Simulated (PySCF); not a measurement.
Gas-phase reaction: 4 C3H8 → 3 C4H10 (isobutane) + 2 H

Method: PySCF energies (xtb for GFN2) plus ideal-gas RRHO corrections (1 bar). Table values come from the NASA 1993 polynomials. † marks an energy on the PBE0/def2-TZVP geometry and frequencies; other levels use their own. MP2 freezes the core. Open shells (unrestricted): H (multiplicity 2); the rest are closed-shell singlets. GFN2 has no spin-polarisation term. MP2 isn't extrapolated to the basis-set limit.

Levels: a) PBE0/def2-TZVP; b) GFN2-xTB; c) MP2/def2-SVP†.

Task: Order the levels by the distance of their ΔH°(298 K) from the table for this reaction, closest first.

Result: a (+1 kJ), c (-47 kJ), b (+69 kJ)

The table gives 450 kJ. The order holds for this reaction alone, and for the 1993 entries, some of which have been revised since.
